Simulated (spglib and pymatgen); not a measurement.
```cif
data_La4O12Yb4
_chemical_formula_sum 'La4 Yb4 O12'
_space_group_name_H-M_alt 'Pnma'
_space_group_IT_number 62
_space_group_name_Hall '-P 2ac 2n'
_cell_length_a 6.09925
_cell_length_b 8.54254
_cell_length_c 5.87063
_cell_angle_alpha 90.000
_cell_angle_beta 90.000
_cell_angle_gamma 90.000
loop_
_space_group_symop_operation_xyz
  'x, y, z'
  '-x, -y, -z'
  '-x+1/2, -y, z+1/2'
  'x+1/2, y, -z+1/2'
  'x+1/2, -y+1/2, -z+1/2'
  '-x+1/2, y+1/2, z+1/2'
  '-x, y+1/2, -z'
  'x, -y+1/2, z'
loop_
_atom_site_label
_atom_site_type_symbol
_atom_site_symmetry_multiplicity
_atom_site_Wyckoff_symbol
_atom_site_fract_x
_atom_site_fract_y
_atom_site_fract_z
_atom_site_occupancy
La1 La 4 c 0.06168 0.25000 0.97924 1
Yb1 Yb 4 b 0.00000 0.00000 0.50000 1
O1 O 4 c 0.42740 0.25000 0.14066 1
O2 O 8 d 0.19034 0.57589 0.18942 1
```

Task: Which lines does a powder of this crystal give with Cu Kα radiation (λ = 1.54184 Å)?

Result: Simulated powder pattern, Cu Kα, λ = 1.54184 Å (kinematic, ideal powder, no thermal factors, no anomalous dispersion; the 30 strongest lines at most, above 1 %, up to 2θ = 90°):

| 2θ (°) | d (Å) | I/Imax (%) | hkl |
|---|---|---|---|
| 21.00 | 4.230 | 4.2 | (101) |
| 23.47 | 3.790 | 5.5 | (111) |
| 29.29 | 3.050 | 21 | (200) |
| 29.73 | 3.005 | 100 | (121) |
| 30.45 | 2.935 | 22 | (002) |
| 31.14 | 2.872 | 2.6 | (210) |
| 38.10 | 2.362 | 2.8 | (131) |
| 42.32 | 2.136 | 12 | (040) |
| 42.76 | 2.115 | 19 | (202) |
| 43.48 | 2.081 | 2.3 | (230) |
| 44.11 | 2.053 | 4.2 | (212) |
| 47.32 | 1.921 | 3.2 | (301) |
| 48.00 | 1.895 | 3.1 | (222) |
| 48.57 | 1.874 | 5.6 | (311) |
| 52.21 | 1.752 | 14 | (321) |
| 52.30 | 1.749 | 11 | (240) |
| 53.03 | 1.727 | 12 | (042) |
| 53.67 | 1.708 | 22 | (123) |
| 57.90 | 1.593 | 2.9 | (331) |
| 61.73 | 1.503 | 11 | (242) |
| 63.37 | 1.468 | 2.9 | (004) |
| 69.68 | 1.349 | 9.5 | (161) |
| 70.31 | 1.339 | 5.0 | (323) |
| 71.31 | 1.322 | 3.2 | (204) |
| 73.40 | 1.290 | 2.8 | (422) |
| 79.19 | 1.210 | 3.1 | (044) |
| 84.75 | 1.144 | 3.2 | (361) |
| 85.91 | 1.131 | 5.5 | (163) |
| 86.57 | 1.124 | 4.1 | (244) |
| 87.67 | 1.113 | 4.6 | (125) |

Coordinates from mp-1189511 of the Materials Project (computed, not measured). Worked out with spglib and pymatgen to 0.01 Å.
